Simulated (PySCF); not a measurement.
Gas-phase reaction: 3 Al(CH3)3 + H = 3 AlH(CH3)2 + C3H7 (n-propyl)

Energies from PySCF, thermal terms from the rigid-rotor harmonic-oscillator model, ideal gas at 1 bar. † marks an energy on the PBE0/def2-TZVP geometry and frequencies. CCSD(T) freezes the core. Open shells (unrestricted): H (multiplicity 2), C3H7 (n-propyl) (multiplicity 2); the rest are closed-shell singlets. AlH(CH3)2: computed as isolated molecules; such fragments, hydroxides, amides, oligomers or adducts are transient or little studied in the gas. CCSD(T) isn't extrapolated to the basis-set limit.

PBE0/def2-SVP† gives ΔH°(298 K) = 58 kJ.

Task: What do CCSD(T)/def2-SVP†, PBE0/def2-QZVP†, LDA/def2-TZVP† give?

Result: CCSD(T)/def2-SVP†: 40 kJ; PBE0/def2-QZVP†: 69 kJ; LDA/def2-TZVP†: 86 kJ. For scale, ΔH°(298 K) is 58 kJ at this level, 74 kJ at ωB97M-V/def2-TZVP†, and runs from 11 to 96 kJ over the 18 levels computed.
